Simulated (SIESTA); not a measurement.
Worked example: self-consistent single point of BaZrO3 (Pm-3m, 5 atoms in the cell) in SIESTA.

Method: GGA PBEsol, numerical atomic orbitals DZP, PseudoDojo PBEsol standard norm-conserving potentials (rewritten from UPF to PSML) (SIESTA).

```
CELL_PARAMETERS angstrom
      4.19000     0.00000     0.00000
      0.00000     4.19000     0.00000
      0.00000     0.00000     4.19000
ATOMIC_POSITIONS crystal
  Ba 0.00000 0.00000 0.00000
  Zr 0.50000 0.50000 0.50000
  O  0.50000 0.00000 0.50000
  O  0.00000 0.50000 0.50000
  O  0.50000 0.50000 0.00000
```

Reference input (self-consistent single point, DFT, GGA PBE, numerical atomic orbitals DZP, PseudoDojo PBE standard norm-conserving potentials (rewritten from UPF to PSML)): XC.functional = GGA; XC.authors = PBE; potentials = PseudoDojo PBE standard; PAO.BasisSize = DZP; PAO.EnergyShift = 0.01 Ry; MeshCutoff = 300 Ry; kgrid.MonkhorstPack = 8 8 8; OccupationFunction = FD; ElectronicTemperature = 0.02 eV; MaxSCFIterations = 150; SCF.Mixer.Method = Pulay; SCF.Mixer.Weight = 0.25. This run's input differs from it in these lines:

```diff
@@ -1,2 +1,2 @@
-# files in the folder: Ba.psml Zr.psml O.psml (PseudoDojo PBE standard)
+# files in the folder: Ba.psml Zr.psml O.psml (PseudoDojo PBEsol standard)
 SystemName  BaZrO3
@@ -27,3 +27,3 @@
 XC.functional                GGA
-XC.authors                   PBE
+XC.authors                   PBEsol
 PAO.BasisSize                DZP
```

The program printed (abridged):

```
        iscf     Eharris(eV)        E_KS(eV)     FreeEng(eV)     dDmax    Ef(eV) dHmax(eV)
   scf:    1    -3462.496297    -3483.843230    -3483.843230  1.414317 -7.429608  8.616202
   scf:    2    -3494.152897    -3490.418036    -3490.418036  0.477645 -5.461228  2.360030
   scf:    3    -3490.928051    -3490.834128    -3490.834128  0.171921 -6.242328  0.826368
   scf:    4    -3490.874225    -3490.859533    -3490.859533  0.030150 -6.367627  0.432859
   scf:    5    -3490.864156    -3490.865347    -3490.865347  0.046686 -6.581986  0.187680
   [... 2 lines left out ...]
   scf:    8    -3490.867714    -3490.867486    -3490.867486  0.002391 -6.493987  0.007994
   scf:    9    -3490.867490    -3490.867489    -3490.867489  0.000234 -6.497293  0.000119
   scf:   10    -3490.867489    -3490.867489    -3490.867489  0.000020 -6.497231  0.000005
   scf:   11    -3490.867489    -3490.867489    -3490.867489  0.000001 -6.497232  0.000004
SCF Convergence by DM+H criterion
max |DM_out - DM_in|         :     0.0000009641
max |H_out - H_in|      (eV) :     0.0000038189
SCF cycle converged after 11 iterations

Using DM_out to compute the final energy and forces

siesta: E_KS(eV) =            -3490.8675

siesta: E_KS - E_eggbox =     -3490.8675

siesta: Atomic forces (eV/Ang):
     1    0.000000    0.000000   -0.000000
     2    0.000000   -0.000000   -0.000000
     3   -0.000000    0.000000   -0.000000
     4   -0.000000    0.000000   -0.000000
     5   -0.000000    0.000000    0.000000
   Tot   -0.000000    0.000000   -0.000000
   Max    0.000000
   Res    0.000000    sqrt( Sum f_i^2 / 3N )
   Max    0.000000    constrained

Stress tensor Voigt[x,y,z,yz,xz,xy] (kbar):      -16.10      -16.10      -16.10        0.00        0.00       -0.00
   [... lines left out ...]
siesta: FreeEng =     -3490.867489
siesta: Cell volume =         73.560059 Ang**3
siesta:          16.10469739         16.10469739  kBar
   [... lines left out ...]
   5  6.576   1.663   0.055   1.820   1.654   1.820  -0.187  -0.081  -0.187
              0.004   0.003   0.007   0.003   0.002

mulliken: Qtot =       40.000

Mulliken Atomic Populations:
Atom #   charge [q] valence [e]  Species
     1     1.427592    8.572408  Ba
     2     0.300315   11.699685  Zr
     3    -0.575969    6.575969  O
     4    -0.575969    6.575969  O
     5    -0.575969    6.575969  O
 Total     0.000000
```

The run converged in 11 iterations. Against the reference run the pressure goes from 7.21 to 1.61 GPa and the gap on the mesh goes from 3.189 to 3.126 eV.

The starting cell has typed, rounded lattice constants, without a prior relaxation at this level. Values carry the incompleteness of an atom-centred basis. The basis of the alkali or alkaline-earth atoms may lack their empty d shell, which can raise the gap.

Cost on one core of a shared machine: roughly 40 s.
